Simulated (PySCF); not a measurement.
Gas-phase reaction: H2O2 ⇌ O2 + H2

Computed with PySCF and rigid-rotor harmonic-oscillator thermochemistry at 1 bar. The comparison is the NASA 1993 polynomial table, which mixes measured and estimated data. S°(298 K) at PBE0/def2-TZVP differs from the NASA 1993 table for H2O2 (-8 J/mol/K); whether the harmonic model or the table's entry is off was not settled. † marks an energy on the PBE0/def2-TZVP geometry and frequencies; other levels use their own. CCSD(T) freezes the core. 6-31G* has spherical d functions here. Open shells (unrestricted): O2 (multiplicity 3); the rest are closed-shell singlets. B3LYP is the form with VWN-RPA correlation. For this reaction the table lies outside the span of B3LYP, CCSD(T), M06-2X, MP2, PBE0, r2SCAN, ωB97M-V, ωB97X-V in their largest bases here; which side is off was not settled. No R ln 2 is added for the mirror-image form of H2O2. CCSD(T) isn't extrapolated to the basis-set limit; its ΔH°(298 K) is 94.8 kJ in def2-SVP and 124.9 kJ in def2-TZVPP. The harmonic model lacks anharmonicity and excited electronic states, which grow with temperature; levels with a mode under 35 cm⁻¹ are left out. Internal rotation in H2O2 is treated as a harmonic vibration of one conformer, which makes the entropy rough.

log10 K (1 bar standard state):

```
T (K)  table  B3LYP/6-31G*  B3LYP/def2-TZVP†  CCSD(T)/def2-TZVPP†  HF/def2-TZVP†  M06-2X/def2-TZVP†
-----  -----  ------------  ----------------  -------------------  -------------  -----------------
1000    -1.5           2.1               0.8                 -0.6            4.0               -0.2
1200    -0.3           2.8               1.7                  0.6            4.4                0.8
1400     0.6           3.2               2.3                  1.4            4.6                1.6
1600     1.3           3.6               2.8                  2.0            4.8                2.2
2500     2.9           4.5               4.0                  3.5            5.3                3.6
```
Ten kJ in ΔG° is worth 0.52 decades in K at 1000 K and 0.21 at 2500 K.
